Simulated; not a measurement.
# What KTaSe3 (model cell, started as cubic perovskite with Ta in the octahedra) distorts into, part 2 of 2

Which phase does KTaSe3 (model cell, started as cubic perovskite with Ta in the octahedra) fall into along its unstable mode, and how much energy does it gain?

DFT LDA, scalar-relativistic, plane waves, PAW.

So far, highest frequency on the path or at a solved wavevector (cm⁻¹): step 2 (the dispersion) 304. Also lowest frequency on the path (cm⁻¹): step 2 -50.9.

The structure was built from a prototype and need not be the compound's stable phase.

### 5. Energy along the mode, all amplitudes (two of the runs are shown above)

An imaginary frequency means negative curvature, so the energy should fall and then rise again as anharmonic terms take over.

Numbers from this step:

| Item | Value |
| --- | --- |
| depth at the lowest point sampled | 17.79 meV/atom |
| largest atomic shift at that point | 0.45 Å |

Energy from the parent against largest atomic shift:

| largest atomic shift (Å) | energy from the parent (meV/atom) |
| --- | --- |
| 0.000 | 0 |
| 0.040 | -0.144 |
| 0.080 | -0.592 |
| 0.140 | -1.92 |
| 0.220 | -5.34 |
| 0.320 | -11.9 |
| 0.450 | -17.8 |
| 0.600 | -14.5 |

Displacement at unit largest shift by atom:

| atom | x (Å) | y (Å) | z (Å) | size |
| --- | --- | --- | --- | --- |
| K1 | 0.00 | 0.00 | 0.00 | 0.00 |
| K2 | 0.00 | 0.00 | 0.00 | 0.00 |
| Ta3 | 0.00 | 0.00 | 0.00 | 0.00 |
| Ta4 | 0.00 | 0.00 | 0.00 | 0.00 |
| Se5 | -1.00 | 0.00 | 0.00 | 1.00 |
| Se6 | 1.00 | 0.00 | 0.00 | 1.00 |
| Se7 | 0.00 | 0.00 | 0.00 | 0.00 |
| Se8 | 0.00 | 0.00 | 0.00 | 0.00 |
| Se9 | 0.00 | 0.00 | 1.00 | 1.00 |
| Se10 | 0.00 | 0.00 | -1.00 | 1.00 |

The lowest of the steps tried is at 0.45 Å, 17.8 meV/atom below the parent; the bottom of the well need not coincide with a step.

### 6. Relaxing from the distorted cell

Starting from the lowest point found, all atoms and the cell are let go, so that strain and other modes of the same symmetry can join in.

The input, input.yaml:

```yaml
crystal:
  lattice:
    - [4.9979636076, 4.9979636076, 0.0]
    - [4.9979636076, 0.0, 4.9979636076]
    - [4.9979636076, 0.0, -4.9979636076]
  atoms:
    - { symbol: K, position: [0.0, 0.0, 1.0] }
    - { symbol: K, position: [0.0, 0.5, 0.5] }
    - { symbol: Ta, position: [0.5, 0.25, 0.75] }
    - { symbol: Ta, position: [0.5, 0.75, 0.25] }
    - { symbol: Se, position: [0.5, 0.454981665, 0.454981665] }
    - { symbol: Se, position: [0.5, 0.045018335, 0.045018335] }
    - { symbol: Se, position: [0.0, 0.5, 0.0] }
    - { symbol: Se, position: [0.0, 0.0, 0.5] }
    - { symbol: Se, position: [0.5, 0.545018335, -0.045018335] }
    - { symbol: Se, position: [0.5, -0.045018335, 0.545018335] }
kpoints:
  mp_grid: { grid: [6, 6, 6] }
hamiltonian:
  xc: lda
scf:
  occupations: { method: methfessel_paxton, width: 0.15 }
output:
  forces: true
  stress: true
  eigenvalues: true
relax:
  adjacent_minimum: "off"
  f_tol: 0.002
  max_steps: 120
  cell: { stress_tol: 0.03 }
```

Command:

```bash
> dft run input.yaml --threads 8 --pin off --max-ram 14336MiB --backend cpu --events-out ev --progress --plain --runs-dir out
```

Numbers of over 12 decimals in the logs are rounded to 6 here.

Output:

```text
[...]
Crystal: 10 atoms, lattice volume = 249.695 Å³
Basis set: ecut = 420 eV, 4909 PW (Γ)
Bands: 84, of which v1, the nominal top of the filled ones, is band 70 counted from 1 (69 counted from 0)
Symmetry: 16 space group operations
[...]
k-points: 30 of 216
[...]
SCF iter   1: F=—  HF=-54665.268085 eV  |F-HF|=—  |Δ(HF+E_count)|=         —  Δρ=6.07e-3  dr2=1.22e-1  ethr=1.77e-3  ⟨swp⟩=6.3  Hψ=9050  notcnv=0  defer=4
[...]
SCF iter   7: F=-54665.250733 eV  HF=-54665.250733 eV  |F-HF|=1.37e-9  |Δ(HF+E_count)|=   3.61e-9  S|Δr|=    0.00e0  Δρ=9.80e-7  dr2=2.13e-9  ethr=2.92e-11  ⟨swp⟩=2.7  Hψ=7863  notcnv=0
SCF 1 converged in 7 iterations: F = -54665.250733 eV  dr2 = 2.13e-9
[...]
relax step   1: F+E_penalty+E_count = -54665.25073346 eV  Δ(F+E_penalty+E_count) = +0.000e0 eV  max|allowed force component| = 5.398e-2 eV/Å  Δτ_max = 0.0000 Å  P = -1.400 GPa  Ω = 249.695 Å³  (7 SCF iters, dr2 threshold 1.00e-7 eV, accepted)
Crystal: 10 atoms, lattice volume = 241.650 Å³
Basis set: ecut = 420 eV, 4733 PW (Γ)
[...]
SCF iter   6: F=-54665.339160 eV  HF=-54665.339161 eV  |F-HF|=6.50e-7  |Δ(HF+E_count)|=   2.39e-6  S|Δr|=    0.00e0  Δρ=1.05e-5  dr2=7.04e-7  ethr=7.14e-10  ⟨swp⟩=4.8  Hψ=11043  notcnv=0
SCF 2 converged in 6 iterations: F = -54665.339160 eV  dr2 = 7.04e-7
relax step   2: F+E_penalty+E_count = -54665.33916020 eV  Δ(F+E_penalty+E_count) = -8.843e-2 eV  max|allowed force component| = 1.802e-1 eV/Å  Δτ_max = 0.0528 Å  P = +0.701 GPa  Ω = 241.650 Å³  energy of the carried Pulay correction = +1.279e-3 eV  (6 SCF iters, dr2 threshold 1.00e-6 eV, accepted)
Crystal: 10 atoms, lattice volume = 239.060 Å³
Basis set: ecut = 420 eV, 4677 PW (Γ)
[...]
SCF iter   6: F=-54665.420655 eV  HF=-54665.420655 eV  |F-HF|=5.75e-7  |Δ(HF+E_count)|=   4.72e-7  S|Δr|=    0.00e0  Δρ=9.74e-6  dr2=5.94e-7  ethr=7.14e-10  ⟨swp⟩=5.4  Hψ=10381  notcnv=0
SCF 3 converged in 6 iterations: F = -54665.420655 eV  dr2 = 5.94e-7
[...]
relax step   3: F+E_penalty+E_count = -54665.42065460 eV  Δ(F+E_penalty+E_count) = -8.149e-2 eV  max|allowed force component| = 7.989e-2 eV/Å  Δτ_max = 0.1478 Å  P = +0.318 GPa  Ω = 239.060 Å³  energy of the carried Pulay correction = +1.699e-3 eV  (6 SCF iters, dr2 threshold 1.00e-6 eV, accepted)
[...]
relax step   4: F+E_penalty+E_count = -54665.44427832 eV  Δ(F+E_penalty+E_count) = -2.362e-2 eV  max|allowed force component| = 6.604e-2 eV/Å  Δτ_max = 0.1455 Å  P = -0.267 GPa  Ω = 236.355 Å³  energy of the carried Pulay correction = +2.143e-3 eV  (7 SCF iters, dr2 threshold 1.00e-6 eV, accepted)
[...]
relax step   5: F+E_penalty+E_count = -54665.44624917 eV  Δ(F+E_penalty+E_count) = -1.971e-3 eV  max|allowed force component| = 1.689e-3 eV/Å  Δτ_max = 0.0027 Å  P = +0.158 GPa  Ω = 235.079 Å³  energy of the carried Pulay correction = +2.354e-3 eV  (6 SCF iters, dr2 threshold 6.20e-7 eV, accepted)
[...]
relax step   6: F+E_penalty+E_count = -54665.44678562 eV  Δ(F+E_penalty+E_count) = -5.364e-4 eV  max|allowed force component| = 1.682e-2 eV/Å  Δτ_max = 0.0299 Å  P = -0.014 GPa  Ω = 236.469 Å³  energy of the carried Pulay correction = +2.124e-3 eV  (8 SCF iters, dr2 threshold 1.54e-7 eV, accepted)
[...]
relax step   7: F+E_penalty+E_count = -54665.44725259 eV  Δ(F+E_penalty+E_count) = -4.670e-4 eV  max|allowed force component| = 1.008e-3 eV/Å  Δτ_max = 0.0124 Å  P = +0.001 GPa  Ω = 236.045 Å³  energy of the carried Pulay correction = +2.194e-3 eV  (7 SCF iters, dr2 threshold 1.77e-8 eV, accepted)
[...]
SCF iter   6: F=-54665.445585 eV  HF=-54665.445585 eV  |F-HF|=2.91e-11  |Δ(HF+E_count)|=  5.82e-11  S|Δr|=    0.00e0  Δρ=8.99e-8  dr2=2.69e-11  ethr=1.00e-12  ⟨swp⟩=4.0  Hψ=11384  notcnv=0
SCF 8 converged in 6 iterations: F = -54665.445585 eV  dr2 = 2.69e-11
relax step   8: F+E_penalty+E_count = -54665.44558468 eV  Δ(F+E_penalty+E_count) = +1.668e-3 eV  max|allowed force component| = 9.507e-4 eV/Å  Δτ_max = 0.0000 Å  P = -0.003 GPa  Ω = 236.045 Å³  stress off target by 8.35e-3 GPa  SCF on the basis re-selected at this cell (its energy is not comparable with the rows above)  (6 SCF iters)
basis re-selected at this cell: Δ(F+E_penalty+E_count) = +1.668e-3 eV, ΔP = -0.004 GPa vs the last step (what re-selecting the basis moved, of the pressure what is left beyond the Pulay correction that the steps carried, after the strain that the cell walked since its last selection, with what the two solves' SCF thresholds leave and, on support functions, any second-order correction that the steps lacked; it is no m [...]
SCF converged after 6 iterations
[...]
Free energy (F): -54665.445585 eV
[...]
Internal energy: -54665.453786 eV  (E = F + TS)
E sigma→0 (E₀):  -54665.447635 eV
Entropy (-TS):   0.008202 eV (0.820 meV/atom)
Fermi energy:    8.987289 eV
[...]
--- Forces (eV/Å), atoms counted from 1 ---
  atom   1  K      0.00000000    -0.00000000     0.00000000
  atom   2  K     -0.00000000     0.00000000    -0.00000000
  atom   3  Ta     0.00000000     0.00000000     0.00000000
  atom   4  Ta     0.00000000    -0.00000000    -0.00000000
  atom   5  Se    -0.00095070     0.00000000     0.00000000
  atom   6  Se     0.00095070    -0.00000000    -0.00000000
  atom   7  Se     0.00000000     0.00000000    -0.00000000
  atom   8  Se     0.00000000    -0.00000000     0.00000000
  atom   9  Se     0.00000000    -0.00000000     0.00095070
  atom  10  Se     0.00000000     0.00000000    -0.00095070
  max |Σ_I F_I| component: 2.60e-18 eV/Å
--- Stress (GPa, compression-positive) ---
       -0.008347      -0.000000       0.000000
       -0.000000       0.006806       0.000000
        0.000000       0.000000      -0.008347
  P = ⅓ Tr σ = -0.0033 GPa (-0.033 kbar)
--- Band table (eV; the first three rows and the last of 30) ---
  k-point 0: bands = [... 66 lower, 8.1484, 8.5641, 8.8097, 9.1775, 9.1775, 9.5144, 9.5144, 9.9009, ... 10 higher]
  k-point 1: bands = [... 66 lower, 8.3383, 8.5695, 8.7120, 8.7517, 9.4435, 9.4618, 9.6031, 10.4121, ... 10 higher]
  k-point 2: bands = [... 66 lower, 8.2422, 8.2791, 8.6201, 8.6717, 9.6780, 9.7299, 10.1314, 10.7467, ... 10 higher]
  k-point 29: bands = [... 66 lower, 7.3582, 7.4595, 8.8262, 9.1129, 9.1129, 9.8216, 10.7542, 10.7542, ... 10 higher]
--- Relaxed structure (7 steps of the walk, 7 accepted, 1 SCFs on fresh bases) ---
  F+E_penalty+E_count = -54665.44558468 eV   max|allowed force component| = 9.507e-4 eV/Å   (the final SCF, on the basis selected at the relaxed cell)
  cell:  # Å, volume = 236.0454 Å³
    - [4.777399, 5.171095, 0.0]
    - [4.777399, 0.0, 4.777399]
    - [4.777399, 0.0, -4.777399]
  atoms:
    - { symbol: K, position: [0, 0.0, 1.0] }
    - { symbol: K, position: [0, 0.5, 0.5] }
    - { symbol: Ta, position: [0.500000, 0.250000, 0.75] }
    - { symbol: Ta, position: [0.500000, 0.75, 0.250000] }
    - { symbol: Se, position: [0.500000, 0.421846, 0.421846] }
    - { symbol: Se, position: [0.500000, 0.078154, 0.078154] }
    - { symbol: Se, position: [0, 0.5, 0.0] }
    - { symbol: Se, position: [0, 0.0, 0.5] }
    - { symbol: Se, position: [0.500000, 0.578154, -0.078154] }
    - { symbol: Se, position: [0.500000, -0.078154, 0.578154] }
```

Run time: 1.7 min. Hardware: 8 threads of Intel Xeon Platinum 8375C at 2.90GHz (Ice Lake), shared host; peak memory 1.4 GiB; 9.4 min of CPU time.

Relaxation path:

| step | energy less that of the first step (eV) | largest force component (eV/Å) | pressure (GPa) | volume (Å³) |
| --- | --- | --- | --- | --- |
| 1 | 0.0000 | 0.0540 | -1.40 | 249.69 |
| 2 | -0.0884 | 0.1802 | 0.70 | 241.65 |
| 3 | -0.1699 | 0.0799 | 0.32 | 239.06 |
| 4 | -0.1935 | 0.0660 | -0.27 | 236.36 |
| 5 | -0.1955 | 0.0017 | 0.16 | 235.08 |
| 6 | -0.1961 | 0.0168 | -0.01 | 236.47 |
| 7 | -0.1965 | 0.0010 | 0.00 | 236.05 |
| 8* | -0.1949 | 0.0010 | 0.00 | 236.05 |

Relaxation steps marked * repeat the geometry before them on a plane-wave basis chosen anew for their cell, so energy and pressure can jump there.

Forces are held to the 16 operations that the run works with; a distortion that breaks them can't arise in this run.

| conventional cell, symmetrised | before | after | change |
| --- | --- | --- | --- |
| a (Å) | 7.068 | 6.756 | -4.4 % |
| b (Å) | 7.068 | 6.756 | -4.4 % |
| c (Å) | 9.996 | 10.342 | +3.5 % |
| volume (Å³/atom) | 24.97 | 23.60 | -5.5 % |

The atoms that moved most (Å, as changes of fractional coordinates times the final cell):

| atom | dx | dy | dz | length |
| --- | --- | --- | --- | --- |
| Se5 | -0.317 | 0.000 | 0.000 | 0.317 |
| Se10 | 0.000 | 0.000 | -0.317 | 0.317 |
| Se6 | 0.317 | 0.000 | 0.000 | 0.317 |
| Se9 | 0.000 | 0.000 | 0.317 | 0.317 |

Numbers from this step:

| Quantity | Value |
| --- | --- |
| pressure | -0.003296 GPa |
| volume per atom | 23.60 Å³ |

The distorted start has space group I4/mcm; the relaxation ends in I4/mcm.

### 7. Modes of the new phase

A relaxed structure may still be a saddle point, so its zone-centre modes are computed. No field response is asked, since the mesh shows no gap.

The input, input.yaml:

```yaml
crystal:
  lattice:
    - [4.7773988983, 5.1710949812, 0.0]
    - [4.7773988983, 0.0, 4.7773988983]
    - [4.7773988983, 0.0, -4.7773988983]
  atoms:
    - { symbol: K, position: [0.0, 0.0, 1.0] }
    - { symbol: K, position: [0.0, 0.5, 0.5] }
    - { symbol: Ta, position: [0.5, 0.25, 0.75] }
    - { symbol: Ta, position: [0.5, 0.75, 0.25] }
    - { symbol: Se, position: [0.5, 0.421846027, 0.421846027] }
    - { symbol: Se, position: [0.5, 0.078153973, 0.078153973] }
    - { symbol: Se, position: [0.0, 0.5, 0.0] }
    - { symbol: Se, position: [0.0, 0.0, 0.5] }
    - { symbol: Se, position: [0.5, 0.578153973, -0.078153973] }
    - { symbol: Se, position: [0.5, -0.078153973, 0.578153973] }
kpoints:
  mp_grid: { grid: [6, 6, 6] }
hamiltonian:
  xc: lda
scf:
  occupations: { method: methfessel_paxton, width: 0.15 }
output:
  eigenvalues: true
phonons:
  method: dfpt
```

Output:

```text
[...]
Crystal: 10 atoms, lattice volume = 236.045 Å³
Basis set: ecut = 420 eV, 4609 PW (Γ), exchange–correlation on 96×96×96 points (8 copies of the dense FFT grid, shifted against one another)
Bands: 84, of which v1, the nominal top of the filled ones, is band 70 counted from 1 (69 counted from 0)
Symmetry: 16 space group operations
k-points: 112 of 216 (irreducible under 1 space group operation, time reversal used)
[...]
SCF iter   1: F=—  HF=-54665.465378 eV  |F-HF|=—  |Δ(HF+E_count)|=         —  Δρ=6.43e-3  dr2=1.24e-1  ethr=1.77e-3  ⟨swp⟩=6.3  Hψ=33467  notcnv=0  defer=30
[...]
SCF iter  12: F=-54665.445589 eV  HF=-54665.445589 eV  |F-HF|=0.00e0  |Δ(HF+E_count)|=    0.00e0  S|Δr|=    0.00e0  Δρ=3.33e-8  dr2=3.93e-12  ethr=1.00e-12  ⟨swp⟩=10.0  Hψ=48594  notcnv=0
SCF 1 converged in 12 iterations: F = -54665.445589 eV  dr2 = 3.93e-12
[...]
DFPT response loops at Γ: preconditioner auto → Kerker (q_TF=auto, 2.501 Å⁻¹) (partly filled bands, converged f_vac=0.043); β = 1.00, the filter's whole step (`scf.mixing.beta` (0.50) is not read by the response loops under this deck's `scf.mixing.preconditioner`; to damp them name `kerker` or `kerker_dos`, under which they read `scf.mixing.beta`, and type it under 1.00, their step now; both keys bind the ground state too); Broyden in place of MSR1
SCF converged after 12 iterations
[...]
Free energy (F): -54665.445589 eV
[...]
Internal energy: -54665.453791 eV  (E = F + TS)
E sigma→0 (E₀):  -54665.447640 eV
Entropy (-TS):   0.008202 eV (0.820 meV/atom)
Fermi energy:    8.987289 eV
[...]
--- Band table (eV; the first three rows and the last of 112) ---
  k-point 0: bands = [... 66 lower, 8.1484, 8.5641, 8.8097, 9.1775, 9.1775, 9.5144, 9.5144, 9.9009, ... 10 higher]
  k-point 1: bands = [... 66 lower, 8.3383, 8.5695, 8.7120, 8.7517, 9.4435, 9.4618, 9.6031, 10.4121, ... 10 higher]
  k-point 2: bands = [... 66 lower, 8.2422, 8.2791, 8.6201, 8.6717, 9.6780, 9.7299, 10.1314, 10.7467, ... 10 higher]
  k-point 111: bands = [... 66 lower, 7.2295, 8.3441, 8.3908, 8.5898, 8.8930, 10.2499, 10.3039, 10.8740, ... 10 higher]
--- Phonons (Γ-DFPT): 9 representative perturbations + reference, on 112 of 216 k-points (Σ response iterations 36) ---
  k mesh reduced under 1 symmetry operation, with k and −k counted as one. Each operation leaves every solved perturbation unchanged. A smaller set is not used because it would not reduce the number of displacements times k-points to solve
  ASR residual: 1.627e-4 → 0.000e0 eV/Å²; symmetrization residual: 1.679e-5 eV/Å²
  ASR residual per site (eV/Å²): 1.63e-4 1.63e-4 1.19e-4 1.19e-4 1.27e-4 1.27e-4 2.94e-5 2.94e-5 1.27e-4 1.27e-4
  Γ frequencies (cm⁻¹): -97.36 0.00 0.00 0.00 49.28 49.28 60.91 60.91 74.50 80.30 80.30 92.60 92.60 104.77 109.47 110.44 110.44 112.93 119.71 156.62 156.62 166.47 173.31 173.31 195.30 195.30 197.21 211.14 213.00 281.28
  non-analytic LO–TO correction: not included (Born effective charges unavailable; polar crystals: no LO–TO splitting at Γ)
```

The job ended after 12 min (8 threads; peak memory 6.4 GiB).

This step gave:

| Property | Result |
| --- | --- |
| sum-rule residual before enforcement | 1.63e-4 eV/Å² |
| point group | 4/mmm |
| highest optical mode at the zone centre (no LO-TO term) | 281.3 cm⁻¹ |
| lowest optical zone-centre mode | -97.36 cm⁻¹ |

Patterns of degenerate modes are one choice out of their space. The modes at Γ (shares of kinetic energy by element, %) (negative means imaginary):

| mode | frequency (cm⁻¹) | symmetry | K % | Ta % | Se % |
| --- | --- | --- | --- | --- | --- |
| 1 | -97.4 | A2u | 5 | 60 | 34 |
| 2 | 0.0 | acoustic | 9 | 40 | 52 |
| 3 | 0.0 | acoustic | 9 | 40 | 52 |
| 4 | 0.0 | acoustic | 9 | 40 | 52 |
| 5 | 49.3 | Eu | 15 | 53 | 32 |
| 6 | 49.3 | Eu | 15 | 53 | 32 |
| 7 | 60.9 | Eg | 2 | 0 | 98 |
| 8 | 60.9 | Eg | 2 | 0 | 98 |
| 9 | 74.5 | A2g | 0 | 0 | 100 |
| 10 | 80.3 | Eg | 71 | 0 | 29 |
| 11 | 80.3 | Eg | 71 | 0 | 29 |
| 12 | 92.6 | Eu | 1 | 8 | 91 |
| 13 | 92.6 | Eu | 1 | 8 | 91 |
| 14 | 104.8 | A1g | 0 | 0 | 100 |
| 15 | 109.5 | B2g | 21 | 0 | 79 |
| 16 | 110.4 | Eu | 74 | 6 | 20 |
| 17 | 110.4 | Eu | 74 | 6 | 20 |
| 18 | 112.9 | B1u | 0 | 0 | 100 |
| 19 | 119.7 | A1u | 0 | 100 | 0 |
| 20 | 156.6 | Eg | 26 | 0 | 74 |
| 21 | 156.6 | Eg | 26 | 0 | 74 |
| 22 | 166.5 | A2u | 25 | 0 | 75 |
| 23 | 173.3 | Eu | 0 | 87 | 12 |
| 24 | 173.3 | Eu | 0 | 87 | 12 |
| 25 | 195.3 | Eu | 1 | 6 | 93 |
| 26 | 195.3 | Eu | 1 | 6 | 93 |
| 27 | 197.2 | B2g | 79 | 0 | 21 |
| 28 | 211.1 | A2u | 61 | 0 | 39 |
| 29 | 213.0 | B1g | 0 | 0 | 100 |
| 30 | 281.3 | A2g | 0 | 0 | 100 |

Displacements in mode 1 (-97.4 cm⁻¹), the largest set to 1:
```
K1   0.00 -0.65  0.00
K2   0.00 -0.65  0.00
Ta3  0.00  1.00  0.00
Ta4  0.00  1.00  0.00
Se5  0.00 -0.70  0.00
Se6  0.00 -0.70  0.00
Se7  0.00 -0.57  0.00
Se8  0.00 -0.57  0.00
Se9  0.00 -0.70  0.00
Se10 0.00 -0.70  0.00
```

Displacements in mode 16 (110.4 cm⁻¹), the largest set to 1:
```
K1  -0.03  0.00  1.00
K2  -0.03  0.00  1.00
Ta3 -0.12  0.00  0.05
Ta4  0.12  0.00  0.06
Se5  0.01  0.00 -0.17
Se6  0.01  0.00 -0.17
Se7  0.01  0.00 -0.22
Se8  0.01  0.00 -0.22
Se9  0.01  0.00 -0.24
Se10 0.01  0.00 -0.24
```

Before it was imposed, the acoustic sum rule was missed by 1.6e-4 eV/Å². Small misses are needed for a sound result but don't prove that mesh and cutoff are converged. The lowest optical mode is imaginary, 97.4i cm⁻¹, so the energy falls along it.

### 8. Results

```yaml
unstable_mode_of_the_parent: q = (-0.5, -0.5, -0.5), 51i cm⁻¹
depth_at_the_lowest_point_sampled: 17.8 meV/atom
largest_atomic_shift_at_that_point: 0.45 Å
space_group_reached_within_0p01_a: I4/mcm
energy_gained_over_the_parent_first_relaxation_on_the_mesh_of_the_frozen_mode: 37.6 meV/atom
volume_per_atom_phase_reached: 23.6 Å³
lowest_optical_zone_centre_mode_phase_reached: -97.4 cm⁻¹
highest_optical_mode_at_the_zone_centre_no_lo_to_term_phase_reached: 281 cm⁻¹
```

Along this mode the structure falls into I4/mcm, 37.6 meV/atom below the parent. At the parent's cell the well is 17.79 meV/atom deep on the steps tried, with its lowest point at a shift of 0.45 Å. Relaxing atoms and cell changes the gain by +19.83 meV/atom against the lowest step (energies at zero smearing). The new phase still has an imaginary mode at the zone centre of its cell, so it is a saddle point on the way to a lower structure. Of the 5 patterns followed to their end from this parent, this one reaches the lowest energy. Each path keeps the symmetry of its pattern, so a lower phase may lie along a pattern not tried. With no gap, or one that is small against the smearing, the frequencies hang on the k mesh and the smearing, most of all near Kohn anomalies. A semilocal functional can close a gap that the real compound would have, so the metallic treatment may be an artefact of the level. Spin-orbit coupling is left out, which can matter for the heavy elements here. The starting cell was built on a prototype and not taken from a measurement, so the phase need not exist.

[Logs are printed without paths, hosts, clocks, repeated set-up lines and the standing remarks that a program may print on its own settings, such as how far it seeks lower states.]

[Hosts, paths, dates, database ids (printed as entryN), source tags and the programs' standing remarks are cut or masked in the printed files.]
